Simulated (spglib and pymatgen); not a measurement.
```yaml
crystal:
  lattice:
    - [2.85360, 0.00000, 0.00000]
    - [0.00000, 2.85360, 0.00000]
    - [0.00000, 0.00000, 2.85360]
  atoms:
    - { symbol: Mn, position: [0.00000, 0.00000, 0.00000] }
    - { symbol: Co, position: [0.50000, 0.50000, 0.50000] }
```

Problem. Compute the reciprocal basis b1, b2, b3 (a_i·b_j = 2π δ_ij).

Solution. rows in 1/Å:
```
2.2018  0.0000  0.0000
0.0000  2.2018  0.0000
0.0000  0.0000  2.2018
```

Zone volume 10.67 Å⁻³.

Problem. Reduce the Γ-centred 8×8×8 Monkhorst–Pack mesh by symmetry and time reversal: how many points are left?

Solution. 35 of 512.

Coordinates from mp-1009133 of the Materials Project (computed, not measured). By spglib and pymatgen, symprec 0.01 Å.
